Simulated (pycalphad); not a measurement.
## Effect of Mg content in Al-Mg-Li-Cu

CALPHAD calculation (pycalphad, COST 507 light-alloy database (1999)), 1 atm. These are 1990s assessments: newer ones move some temperatures and phases. The system is extrapolated from its subsystems; higher-order compounds may be missing. Amounts are mole fractions of atoms.

| alloy | liquidus (K) | first solid | solidus (K) | phases at 540 K |
|---|---|---|---|---|
| Al-0.48Mg-2.65Li-3.82Cu (at.%) | 908 | FCC_A1 | 800 | FCC_A1 0.87, ALCULI_TB 0.08, ALCULI_T1 0.05 |
| Al-0.96Mg-2.65Li-3.82Cu (at.%) | [?] | FCC_A1 | [?] | [?] |
| Al-1.92Mg-2.65Li-3.82Cu (at.%) | 902 | FCC_A1 | 781 | no result |
| Al-3.84Mg-2.65Li-3.82Cu (at.%) | 893 | FCC_A1 | 769 | FCC_A1 0.85, SPHASE 0.11, ALCULI_T1 0.05 |
| Al-5.76Mg-2.65Li-3.82Cu (at.%) | 883 | FCC_A1 | 771 | FCC_A1 0.83, SPHASE 0.14, ALCULI_T2 0.03, TAU 0.01 |

Task: Some entries are withheld; supply them.

Result: 
- Al-0.96Mg-2.65Li-3.82Cu (at.%), liquidus (K): 906
- Al-0.96Mg-2.65Li-3.82Cu (at.%), solidus (K): 793
- Al-0.96Mg-2.65Li-3.82Cu (at.%), phases at 540 K: FCC_A1 0.87, ALCULI_TB 0.06, ALCULI_T1 0.06, SPHASE 0.02

Database names, with the compositions (at.%) that they take in these runs: ALCULI_TB: Al 60 Cu 32 Li 8; ALCULI_T1: Al 50 Li 25 Cu 25; SPHASE: Al 50 Mg 25 Cu 25; ALCULI_T2: Al 57 Li 32 Cu 11; TAU: Al 49-51 Mg 39 Cu 10. FCC_A1 is fcc.
